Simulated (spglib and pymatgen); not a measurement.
The cell below is in an arbitrary setting: basis, origin, orientation and order of atoms are not standard.

```cif
data_Ga4Y4Zn4
_chemical_formula_sum 'Ga4 Y4 Zn4'
_space_group_name_H-M_alt 'P 1'
_space_group_IT_number 1
_cell_length_a 8.54084
_cell_length_b 4.35001
_cell_length_c 8.54084
_cell_angle_alpha 75.247
_cell_angle_beta 52.346
_cell_angle_gamma 75.247
loop_
_space_group_symop_operation_xyz
  'x, y, z'
loop_
_atom_site_label
_atom_site_type_symbol
_atom_site_fract_x
_atom_site_fract_y
_atom_site_fract_z
_atom_site_occupancy
Ga1 Ga 0.09483 0.57156 0.48657 1
Ga2 Ga 0.01150 0.32156 0.06991 1
Ga3 Ga 0.59483 0.07156 0.98657 1
Ga4 Ga 0.51150 0.82156 0.56991 1
Y1 Y 0.80317 0.19656 0.52824 1
Y2 Y 0.30317 0.69656 0.02824 1
Y3 Y 0.55317 0.44656 0.27824 1
Y4 Y 0.05317 0.94656 0.77824 1
Zn1 Zn 0.26150 0.07156 0.31991 1
Zn2 Zn 0.84483 0.82156 0.23657 1
Zn3 Zn 0.76150 0.57156 0.81991 1
Zn4 Zn 0.34483 0.32156 0.73657 1
```

Question: Find the space group, the conventional cell and the occupied Wyckoff positions.

Answer: Hexagonal, point group 6/mmm, Pearson symbol hP6; the primitive cell holds 6 atoms. Sites, in one of the equivalent choices of origin:

Space group P6₃/mmc (No. 194); a = b = 4.3500 Å, c = 7.3501 Å, α = β = 90.00°, γ = 120.00°

```tsv
atom	site	symmetry	x	y	z
Y	2a	-3m.	0.0000	0.0000	0.0000
Zn	2d	-6m2	0.6667	0.3333	0.2500
Ga	2c	-6m2	0.3333	0.6667	0.2500
```

Coordinates from mp-1071737 of the Materials Project (computed, not measured). By spglib and pymatgen, symprec 0.01 Å.
